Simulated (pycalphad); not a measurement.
Computed with pycalphad from the COST 507 light-alloy database (1999), at 1 atm. The database dates from 1999; later assessments differ in places, in temperatures and in the compounds included. Kinetics are ignored, which matters at the lower temperatures.

Molar enthalpy of Al-0.27Ti (at.%) in equilibrium (SER reference):

```json
[
 {"T (K)": "1850", "H (kJ/mol)": "57.69", "phases": "liquid"},
 {"T (K)": "1775", "H (kJ/mol)": "55.31", "phases": "liquid"},
 {"T (K)": "1700", "H (kJ/mol)": "52.92", "phases": "liquid"},
 {"T (K)": "1625", "H (kJ/mol)": "50.54", "phases": "liquid"},
 {"T (K)": "1550", "H (kJ/mol)": "48.16", "phases": "liquid"},
 {"T (K)": "1475", "H (kJ/mol)": "45.77", "phases": "liquid"},
 {"T (K)": "1400", "H (kJ/mol)": "43.39", "phases": "liquid"},
 {"T (K)": "1325", "H (kJ/mol)": "41.01", "phases": "liquid"},
 {"T (K)": "1250", "H (kJ/mol)": "38.63", "phases": "liquid"},
 {"T (K)": "1175", "H (kJ/mol)": "36.25", "phases": "liquid"},
 {"T (K)": "1100", "H (kJ/mol)": "33.86", "phases": "liquid"},
 {"T (K)": "1075", "H (kJ/mol)": "33.07", "phases": "liquid"},
 {"T (K)": "1025", "H (kJ/mol)": "31.41", "phases": "liquid + AL3M_D022"},
 {"T (K)": "950", "H (kJ/mol)": "28.93", "phases": "liquid + AL3M_D022"},
 {"T (K)": "925", "H (kJ/mol)": "17.55", "phases": "fcc"},
 {"T (K)": "900", "H (kJ/mol)": "16.72", "phases": "fcc"},
 {"T (K)": "875", "H (kJ/mol)": "15.90", "phases": "fcc"},
 {"T (K)": "800", "H (kJ/mol)": "13.53", "phases": "fcc"},
 {"T (K)": "725", "H (kJ/mol)": "11.23", "phases": "fcc + AL3M_D022"},
 {"T (K)": "650", "H (kJ/mol)": "9.01", "phases": "fcc + AL3M_D022"},
 {"T (K)": "575", "H (kJ/mol)": "6.87", "phases": "fcc + AL3M_D022"},
 {"T (K)": "500", "H (kJ/mol)": "4.81", "phases": "fcc + AL3M_D022"}
]
```

Cooling from 1075 K to 925 K, across the freezing range, releases 15.5 kJ/mol, or 574 J/g. The slope is 32 J/(mol K) in the liquid and 33 J/(mol K) just below the solidus, where it includes any heat of precipitation. Liquidus 1059 K, solidus 935 K. Changes were sought between steps of 25 K, so a narrower field can be missed.

Database names, with the compositions (at.%) that they take in these runs: AL3M_D022: Al 75 Ti 25.
